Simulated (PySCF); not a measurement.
Gas-phase reaction: CS2 + 2 O2 → SO3 + COS

Method: PySCF energies plus ideal-gas RRHO corrections (1 bar). Table values come from the NASA 1993 polynomials. † marks an energy on the PBE0/def2-TZVP geometry and frequencies. MP2 freezes the core. Open shells (unrestricted): O2 (multiplicity 3); the rest are closed-shell singlets. MP2 isn't extrapolated to the basis-set limit; its ΔH°(298 K) is -446.9 kJ in def2-SVP and -674.6 kJ in def2-TZVPP. The harmonic model lacks anharmonicity and excited electronic states, which grow with temperature; levels with a mode under 35 cm⁻¹ are left out.

```csv
level,"ΔH°(298 K), kJ",minus table,"ΔG°(1600 K), kJ"
table,-651.1,-,-391.8
HF/def2-TZVP†,-464.9,186.2,-207.0
MP2/def2-TZVPP†,-674.6,-23.5,-416.6
PBE/def2-TZVP†,-589.9,61.2,-331.9
PBE0/def2-QZVP†,-601.6,49.5,-343.7
r2SCAN/def2-TZVP†,-596.4,54.7,-338.5
LDA/def2-TZVP†,-695.1,-44.0,-437.2
```
